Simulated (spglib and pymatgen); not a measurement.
Simulated powder pattern, Co Kα, λ = 1.79026 Å (kinematic, ideal powder, no thermal factors, no anomalous dispersion; the 14 strongest lines at most, above 1 %, up to 2θ = 90°):

```tsv
2θ (°)	I/Imax (%)
4.14	100
8.28	4.7
12.43	6.3
33.75	2.5
34.02	2.7
39.97	5.3
42.46	2.3
45.26	1.3
48.33	4.5
51.64	1.3
60.37	1.9
60.55	1.1
80.84	1.0
86.88	1.3
```

Question: Which structure gives this pattern?
A) Te2Mo, P-6m2 (No. 187), a = b = 3.5624 Å, c = 31.5633 Å, α = β = 90.00°, γ = 120.00°
B) Cu3Te2, P4mm (No. 99), a = b = 4.0487 Å, c = 5.9633 Å, α = β = γ = 90.00°
C) Te2Mo, P-3m1 (No. 164), a = b = 3.5604 Å, c = 24.8113 Å, α = β = 90.00°, γ = 120.00°
D) Ni3Te4, C2/m (No. 12), a = 12.6352 Å, b = 3.9529 Å, c = 6.7137 Å, α = γ = 90.00°, β = 121.94°

Answer: C, Te2Mo, P-3m1 (No. 164), a = b = 3.5604 Å, c = 24.8113 Å, α = β = 90.00°, γ = 120.00°

Other candidates: Te2Mo, DFT-relaxed, Materials Project mp-1025576; Ni3Te4, DFT-relaxed, Materials Project mp-1220085; Cu3Te2, DFT-relaxed, Materials Project mp-1225676.

Coordinates from mp-1023938 of the Materials Project (computed, not measured). By spglib and pymatgen, symprec 0.01 Å.
